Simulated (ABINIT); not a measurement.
ABINIT 10.0.3, DFT, PBE, plane waves, JTH v2.0 PBE PAW: BaTe, atoms displaced (from the phase in space group 221, mp-2600), 2 atoms. Basis and mesh were picked for this test and aren't claimed converged.

- cell = 4.26, 4.26, 4.26 Å; 90, 90, 90°
- distance to the nearest atom = 3.62 to 3.62 Å
- task = scf
- ecut = 15 Ha
- pawecutdg = 30 Ha
- nband = 16
- k mesh (ngkpt) = 6×6×6
- shiftk = 0×0×0
- nstep = 100
- tolvrs = 1e-09
- occopt = 7
- tsmear = 0.002 Ha
- prtwf = 0
- prtden = 0
- paral_kgb = 1
- ranks over k-points and spins (np_spkpt) = 2
- ranks over bands (npband) = 1
- ranks over FFT planes (npfft) = 1
- bands a rank in one block (bandpp) = 16
- wfoptalg = 114
- nline = 4 (default)
- kptopt = 1 (default)
- k-points after symmetry = 112
- bands = 16
- symmetry operations = 1

Settings of this run: diemac = 12, dielng = 1.07748, iscf = 17, npulayit = 7, iprcel = 0, diemix = 0.2; 2 ranks.

```
iteration  deltaE (Ha)     residm      nres2
---------  -----------  ---------  ---------
1           -3.427E+01  6.083E-04  3.909E-01
2            1.668E-03  2.860E-06  2.619E-01
3            2.202E-03  3.094E-05  2.405E-02
4           -1.741E-04  3.981E-06  1.051E-03
5           -1.738E-05  2.340E-05  5.014E-04
6           -8.647E-06  2.376E-05  1.944E-05
7           -7.610E-07  4.799E-06  4.542E-06
8           -2.693E-07  5.485E-05  2.068E-06
9           -1.438E-07  5.239E-06  1.122E-06
10          -8.525E-08  7.042E-06  7.155E-07
11          -5.451E-08  3.585E-06  4.556E-07
12          -3.491E-08  2.463E-06  2.883E-07
13          -2.208E-08  3.040E-07  1.852E-07
14          -1.417E-08  9.602E-07  1.192E-07
15          -9.288E-09  3.847E-07  7.671E-08
16          -5.858E-09  1.228E-06  4.957E-08
17          -3.852E-09  1.021E-06  3.168E-08
18          -2.426E-09  2.392E-07  2.044E-08
19          -1.597E-09  7.930E-07  1.275E-08
20          -9.807E-10  2.721E-07  8.210E-09
21          -6.267E-10  3.856E-07  5.306E-09
22          -4.023E-10  5.913E-07  3.416E-09
23          -2.568E-10  1.795E-07  2.189E-09
24          -1.654E-10  2.433E-07  1.389E-09
25          -1.047E-10  2.185E-07  8.937E-10
```

It converged after 25 SCF iterations.

**Question.** Which change of one setting makes this cycle converge in far fewer steps?

**Answer.** This is not unique; one that fits is diemix = 0.7 (default) (8 SCF iterations) or diemix = 1 (8 SCF iterations), all else kept. The first change moves the result by: energy under 0.001 meV/atom, forces (largest component) 0.0032 meV/Å, pressure under 0.001 GPa. Counts are of single runs.
